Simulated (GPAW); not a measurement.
## A computed optical spectrum

Method: GPAW, LDA, RPA, without spin-orbit coupling, line width 0.1 eV (Lorentzian); metals get a typed carrier damping. The response is along the first axis of the cell.

```csv
E (eV),Im ε
0.00,0.00
0.50,0.03
1.00,0.07
1.50,0.15
2.00,0.78
2.50,1.33
3.00,4.47
3.50,9.48
4.00,11.98
4.50,11.62
5.00,5.85
5.50,6.88
6.00,5.59
6.50,5.57
7.00,3.97
7.50,2.62
8.00,2.36
8.50,2.46
9.00,2.15
9.50,2.08
10.00,2.48
10.50,1.96
11.00,1.60
11.50,1.16
12.00,0.77
```

Question: All candidates were run at this level. Which one is shown?
A. BaTiO3 (P4mm)
B. PbO (P4/nmm)
C. CsPbCl3 (Pm-3m)

Answer: B. PbO (P4/nmm): ε∞ = 6.85 along the first axis, strongest peak along the first axis at 3.92 eV. The others: BaTiO3 (P4mm), ε∞ = 6.09 along the first axis, strongest peak along the first axis at 4.04 eV; CsPbCl3 (Pm-3m), ε∞ = 4.26 along the first axis, strongest peak along the first axis at 3.45 eV.

Measured cost of this study's runs, whether or not they are used above (GPAW, LDA), on shared hosts:

| run | formula | atoms | k-mesh | cutoff | local-field cutoff | hardware | wall time |
| --- | --- | --- | --- | --- | --- | --- | --- |
| SCF | PbO | 4 | 6×6×5 | 400 eV | – | 1 thread of Arm Neoverse V1 | 19 s |
| states at fixed density | PbO | 4 | 8×8×6 | 400 eV | – | 1 thread of Arm Neoverse V1 | 2.2 min |
| dielectric function | PbO | 4 | 8×8×6 | 400 eV | 50 eV | 1 thread of Arm Neoverse V1 | 20 s |
| SCF | BaTiO3 | 5 | 6×6×6 | 500 eV | – | 1 thread of Intel Xeon 6975P-C (Granite Rapids) | 33 s |
| states at fixed density | BaTiO3 | 5 | 8×8×8 | 500 eV | – | 1 thread of Intel Xeon 6975P-C (Granite Rapids) | 76 s |
| dielectric function | BaTiO3 | 5 | 8×8×8 | 500 eV | 80 eV | 1 thread of Intel Xeon 6975P-C (Granite Rapids) | 26 s |
| states and momentum matrix elements | BaTiO3 | 5 | 6×6×6 | 500 eV | – | 1 thread of Intel Xeon 6975P-C (Granite Rapids) | 2.3 min |
| states at fixed density | BaTiO3 | 5 | 6×6×6 | 500 eV | – | 1 thread of Intel Xeon 6975P-C (Granite Rapids) | 50 s |
| SCF | CsPbCl3 | 5 | 4×4×4 | 400 eV | – | 1 thread of Arm Neoverse V2 | 11 s |
| states at fixed density | CsPbCl3 | 5 | 6×6×6 | 400 eV | – | 1 thread of Arm Neoverse V2 | 2.9 min |
| dielectric function | CsPbCl3 | 5 | 6×6×6 | 400 eV | 50 eV | 1 thread of Arm Neoverse V2 | 23 s |

Each time is that of one step. Some steps read the files of earlier runs, which need not all be listed here.

[Logs are printed without paths, hosts, clocks, repeated set-up lines and the standing remarks that a program may print on its own settings, such as how far it seeks lower states.]
